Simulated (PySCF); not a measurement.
Gas-phase reaction: 2 BH2 + 2 C4H8 (cyclic) = 2 B(CH3)3 + C2H2 (acetylene)

Method: PySCF energies plus ideal-gas RRHO corrections (1 bar). † marks an energy on the PBE0/def2-TZVP geometry and frequencies; other levels use their own. MP2 freezes the core. 6-31G* has spherical d functions here. Open shells (unrestricted): BH2 (multiplicity 2); the rest are closed-shell singlets. B3LYP is the form with VWN-RPA correlation. MP2 isn't extrapolated to the basis-set limit.

```
level           ΔH°(298 K), kJ
--------------  --------------
B3LYP/6-31G*              -648
HF/6-31G*                 -545
HF/def2-TZVP†             -579
MP2/def2-SVP†              ___
PBE/def2-TZVP†             ___
```

Problem. Complete the blanks.

Solution. 
- MP2/def2-SVP†, ΔH°(298 K), kJ: -657
- PBE/def2-TZVP†, ΔH°(298 K), kJ: -684
